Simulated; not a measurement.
**Quick settings and what they miss: Mg2C3 (P1, 10 atoms in the cell)**

Self-consistent single point.

```
CELL_PARAMETERS angstrom
      5.29150     0.00000     0.00000
      0.00000     6.44793     0.00000
      0.00000     0.00000     3.74219
ATOMIC_POSITIONS crystal
  Mg 0.89453 0.20911 0.48041
  Mg 0.10212 0.80715 0.46987
  Mg 0.37460 0.28580 0.02739
  Mg 0.63271 0.72122 0.98690
  C  0.72136 0.88092 0.51372
  C  0.28961 0.12576 0.52977
  C  0.21308 0.61866 0.01852
  C  0.76991 0.36421 0.99576
  C  0.99993 0.49214 0.98700
  C  0.50214 0.99502 0.49065
```

Computed with LDA (PW92), PAW files made with PBE (plane waves).

Base settings: basis.ecutwfc = 420 eV; kpoints.mp_grid.grid = 5 4 7; hamiltonian.xc = lda; hamiltonian.pseudopotentials = {kind: paw} (the program's default PAW files); scf.occupations.method = fermi_dirac; scf.occupations.width = 0.05 eV.

Tight run (finer mesh or higher cutoff; not a proven limit): basis.ecutwfc: 420 eV → 590 eV; kpoints.mp_grid.grid: 5 4 7 → 7 6 10; scf.convergence.dr2_threshold: default (1e-07 eV) → 1e-09 eV. It gave gap on the k-point mesh 0.90 eV; pressure -10.75 GPa; largest force (vector length) 5.503 eV/Å.

Quick runs, as changes from the base:
- A: the base itself
- B: basis.ecutwfc: 420 eV → 295 eV; kpoints.mp_grid.grid: 5 4 7 → 4 4 4; scf.occupations.method: fermi_dirac → cold; scf.occupations.width: 0.05 eV → 0.5 eV; width narrowed by the program to 0.1210 eV
- C: basis.ecutwfc: 420 eV → 250 eV; kpoints.mp_grid.grid: 5 4 7 → 6 6 6
- D: kpoints.mp_grid.grid: 5 4 7 → 4 4 4; scf.occupations.method: fermi_dirac → cold; scf.occupations.width: 0.05 eV → 0.136 eV

Gaps are read on each run's own mesh, which may miss the band edges.

The count of work is k-points × plane waves × bands × iterations; it is no time. 

Pressures in the table are the program's without its Pulay estimate, at a fixed set of plane waves; the tight run's value above holds the estimate.

The starting cell comes from a database of computed structures (which also holds hypothetical and non-ambient phases and stackings), without a prior relaxation at this level. Its atoms were displaced at random from the sites of space group no. 58. In the base run, with a pressure of about -11 GPa the cell is away from its equilibrium volume at this level. In the base run, forces exceed 1 eV/Å.

```csv
run,energy less tight (meV/atom),pressure less tight (GPa),largest miss in a force vector (eV/Å),gap on the mesh less tight (eV),count of work / tight
A,1.3,-0.18,0.003,0.074,0.16
B,97.1,-6.81,0.197,-0.007,0.084
C,381.8,-22.57,0.648,-0.018,0.12
D,2.3,-0.17,0.010,-0.002,0.081
```

Among the runs at the tight run's level, the energy misses run from 1.3 to 381.8 meV/atom.

Left out of this page: 2 runs of the series outside the window shown, repeating another row's setting, or not comparable.

Keys are those of the program.
